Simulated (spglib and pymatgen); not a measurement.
## Cs₂InAgBr₆: one structure

Cs₂InAgBr₆: cubic, a = 11.2240 Å, b = 11.2240 Å, c = 11.2240 Å, α = 90.00°, β = 90.00°, γ = 90.00°.

Q: Give the spacings of the planes (3 -2 1) and (0 1 -1) and the angle between them.

A: d(3 -2 1) = 3.000 Å, d(0 1 -1) = 7.937 Å, angle between normals 124.5°; both lie in the zone [133].

Q: Compute d for (3 2 -1) and (302) and their interplanar angle.

A: d(3 2 -1) = 3.000 Å, d(302) = 3.113 Å, angle between normals 58.7°; both lie in the zone [4 -9 -6].

Q: Give the spacings of the planes (221) and (-1 2 -1) and the angle between them.

A: d(221) = 3.741 Å, d(-1 2 -1) = 4.582 Å, angle between normals 82.2°; both lie in the zone [-4 1 6].

Structure: Materials Project mp-1113554, relaxed with DFT. Analysis: spglib and pymatgen, 0.01 Å.
